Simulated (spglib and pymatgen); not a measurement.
LaMg$_{2}$H$_{7}$ structure problem

Consider the following.

```yaml
crystal:
  lattice:
    - [6.33773, 0.00000, 0.00000]
    - [0.00000, 6.33773, 0.00000]
    - [0.00000, 0.00000, 9.53623]
  atoms:
    - { symbol: La, position: [0.77077, 0.22923, 0.75000] }
    - { symbol: La, position: [0.27077, 0.27077, 0.00000] }
    - { symbol: La, position: [0.22923, 0.77077, 0.25000] }
    - { symbol: La, position: [0.72923, 0.72923, 0.50000] }
    - { symbol: Mg, position: [0.52397, 0.23752, 0.39728] }
    - { symbol: Mg, position: [0.26248, 0.02397, 0.64728] }
    - { symbol: Mg, position: [0.47603, 0.76248, 0.89728] }
    - { symbol: Mg, position: [0.73752, 0.97603, 0.14728] }
    - { symbol: Mg, position: [0.02397, 0.26248, 0.35272] }
    - { symbol: Mg, position: [0.76248, 0.47603, 0.10272] }
    - { symbol: Mg, position: [0.97603, 0.73752, 0.85272] }
    - { symbol: Mg, position: [0.23752, 0.52397, 0.60272] }
    - { symbol: H, position: [0.53234, 0.46809, 0.62133] }
    - { symbol: H, position: [0.03191, 0.03234, 0.87133] }
    - { symbol: H, position: [0.46766, 0.53191, 0.12133] }
    - { symbol: H, position: [0.96809, 0.96766, 0.37133] }
    - { symbol: H, position: [0.03234, 0.03191, 0.12867] }
    - { symbol: H, position: [0.53191, 0.46766, 0.87867] }
    - { symbol: H, position: [0.96766, 0.96809, 0.62867] }
    - { symbol: H, position: [0.46809, 0.53234, 0.37867] }
    - { symbol: H, position: [0.56823, 0.06482, 0.57127] }
    - { symbol: H, position: [0.43518, 0.06823, 0.82127] }
    - { symbol: H, position: [0.43177, 0.93518, 0.07127] }
    - { symbol: H, position: [0.56482, 0.93177, 0.32127] }
    - { symbol: H, position: [0.06823, 0.43518, 0.17873] }
    - { symbol: H, position: [0.93518, 0.43177, 0.92873] }
    - { symbol: H, position: [0.93177, 0.56482, 0.67873] }
    - { symbol: H, position: [0.06482, 0.56823, 0.42873] }
    - { symbol: H, position: [0.80115, 0.33626, 0.49396] }
    - { symbol: H, position: [0.16374, 0.30115, 0.74396] }
    - { symbol: H, position: [0.19885, 0.66374, 0.99396] }
    - { symbol: H, position: [0.83626, 0.69885, 0.24396] }
    - { symbol: H, position: [0.30115, 0.16374, 0.25604] }
    - { symbol: H, position: [0.66374, 0.19885, 0.00604] }
    - { symbol: H, position: [0.69885, 0.83626, 0.75604] }
    - { symbol: H, position: [0.33626, 0.80115, 0.50604] }
    - { symbol: H, position: [0.25805, 0.74195, 0.75000] }
    - { symbol: H, position: [0.75805, 0.75805, 0.00000] }
    - { symbol: H, position: [0.74195, 0.25805, 0.25000] }
    - { symbol: H, position: [0.24195, 0.24195, 0.50000] }
```

### Question
Find the space group, the conventional cell and the occupied Wyckoff positions.

### Answer
Tetragonal, point group 422, Pearson symbol tP40; the primitive cell holds 40 atoms. Sites, in one of the equivalent choices of origin:

Space group P4₁2₁2 (No. 92); a = b = 6.3377 Å, c = 9.5362 Å, α = β = γ = 90.00°

```json
[
 {"atom": "La", "site": "4a", "symmetry": "..2", "x": "0.2708", "y": "0.2708", "z": "0.0000"},
 {"atom": "Mg", "site": "8b", "symmetry": "1", "x": "0.0240", "y": "0.2625", "z": "0.3527"},
 {"atom": "H", "site": "8b", "symmetry": "1", "x": "0.0323", "y": "0.0319", "z": "0.1287"},
 {"atom": "H", "site": "8b", "symmetry": "1", "x": "0.0682", "y": "0.4352", "z": "0.1787"},
 {"atom": "H", "site": "8b", "symmetry": "1", "x": "0.3012", "y": "0.1637", "z": "0.2560"},
 {"atom": "H", "site": "4a", "symmetry": "..2", "x": "0.7581", "y": "0.7581", "z": "0.0000"}
]
```

Coordinates from mp-703316 of the Materials Project (computed, not measured). (spglib and pymatgen; tolerance 0.01 Å.)
